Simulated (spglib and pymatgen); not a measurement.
# Sm2ReC2 in Pnma

Space group Pnma (No. 62); a = 6.6523 Å, b = 5.2687 Å, c = 10.0765 Å, α = β = γ = 90.00°

```
atom  site  symmetry       x       y       z
----  ----  --------  ------  ------  ------
Sm      4c       .m.  0.0283  0.2500  0.7138
Sm      4c       .m.  0.1857  0.2500  0.0526
Re      4c       .m.  0.2277  0.2500  0.3600
C       4c       .m.  0.4622  0.2500  0.2416
C       4c       .m.  0.1849  0.7500  0.0405
```

### Question
List all atoms of the conventional cell.

### Answer
20 atoms, in fractional coordinates:

```tsv
atom	x	y	z
Sm	0.0283	0.2500	0.7138
Sm	0.4717	0.7500	0.2138
Sm	0.5283	0.2500	0.7862
Sm	0.9717	0.7500	0.2862
Sm	0.1857	0.2500	0.0526
Sm	0.3143	0.7500	0.5526
Sm	0.6857	0.2500	0.4474
Sm	0.8143	0.7500	0.9474
Re	0.2277	0.2500	0.3600
Re	0.2723	0.7500	0.8600
Re	0.7277	0.2500	0.1400
Re	0.7723	0.7500	0.6400
C	0.0378	0.7500	0.7416
C	0.4622	0.2500	0.2416
C	0.5378	0.7500	0.7584
C	0.9622	0.2500	0.2584
C	0.1849	0.7500	0.0405
C	0.3151	0.2500	0.5405
C	0.6849	0.7500	0.4595
C	0.8151	0.2500	0.9595
```

Coordinates from mp-978850 of the Materials Project (computed, not measured). By spglib and pymatgen, symprec 0.01 Å.
